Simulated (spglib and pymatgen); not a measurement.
Total pair distribution g(r) of the ideal crystal, all pairs weighted alike, broadened by a Gaussian of σ = 0.08 Å:

```
r (Å)  g(r)
-----  ----
2.4    0.00
2.5    0.01
2.6    0.36
2.7    1.99
2.8    3.35
2.9    3.30
3.0    1.78
3.1    1.87
3.2    1.68
3.3    1.71
3.4    1.03
3.5    0.50
3.6    1.42
3.7    1.35
3.8    0.37
3.9    0.03
4.0    0.00
4.1    0.00
4.2    0.00
4.3    0.03
4.4    0.68
4.5    3.53
4.6    3.92
4.7    0.93
4.8    0.05
4.9    0.00
5.0    0.00
5.1    0.01
5.2    0.22
5.3    1.33
5.4    2.44
5.5    1.95
5.6    1.55
5.7    0.92
5.8    1.19
5.9    1.58
6.0    0.91
```

Task: Pick the candidate that matches the pair distribution.
A) DySbPd, P6₃mc (No. 186), a = b = 4.5658 Å, c = 7.4291 Å, α = β = 90.00°, γ = 120.00°
B) Ce2(SbPd3)3, Cmcm (No. 63), a = 13.9439 Å, b = 8.0976 Å, c = 9.4129 Å, α = β = γ = 90.00°
C) Ca2Sb4Pd3, I4/mmm (No. 139), a = b = 4.5153 Å, c = 42.2970 Å, α = β = γ = 90.00°
D) Pr3Sb5Pd6, Pmmn, origin choice 1 (No. 59), a = 4.4643 Å, b = 13.5053 Å, c = 10.2540 Å, α = β = γ = 90.00°

Result: A, DySbPd, P6₃mc (No. 186), a = b = 4.5658 Å, c = 7.4291 Å, α = β = 90.00°, γ = 120.00°

Other candidates: Pr3Sb5Pd6, DFT-relaxed, Materials Project mp-542566; Ca2Sb4Pd3, DFT-relaxed, Materials Project mp-571215; Ce2(SbPd3)3, DFT-relaxed, Materials Project mp-18287.

Structure: Materials Project mp-12041, relaxed with DFT. (spglib and pymatgen; tolerance 0.01 Å.)
